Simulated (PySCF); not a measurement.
Gas-phase reaction: 3 Si(OH)4 + Si3O3 ⇌ 5 SiO(OH)2 + SiH2

Energies from PySCF, thermal terms from the rigid-rotor harmonic-oscillator model, ideal gas at 1 bar. † marks an energy on the PBE0/def2-TZVP geometry and frequencies; other levels use their own. All species are closed-shell singlets. B3LYP is the form with VWN-RPA correlation. Si3O3, SiO(OH)2: computed as isolated molecules; such fragments, hydroxides, amides, oligomers or adducts are transient or little studied in the gas. The harmonic model lacks anharmonicity and excited electronic states, which grow with temperature; levels with a mode under 35 cm⁻¹ are left out. Internal rotation in Si(OH)4, SiO(OH)2 is treated as a harmonic vibration of one conformer, which makes the entropy rough. Soft modes under 120 cm⁻¹ make the harmonic entropy rough for Si3O3.

```
level               ΔE electronic, kJ  ΔH°(298 K), kJ  ΔS°(298 K), J/K  ΔG°(2500 K), kJ
------------------  -----------------  --------------  ---------------  ---------------
B3LYP/def2-TZVP†                  968             940              348              171
BLYP/def2-TZVP†                   875             847              348               78
PBE0/def2-SVP†                   1086            1058              348              289
PBE0/def2-TZVP                   1018             990              348              221
r2SCAN/def2-TZVP†                 986             958              348              189
ωB97X-V/def2-TZVP†               1040            1012              348              243
```
ΔH° is lowest at BLYP/def2-TZVP† and highest at PBE0/def2-SVP†. No reference value is set beside these.
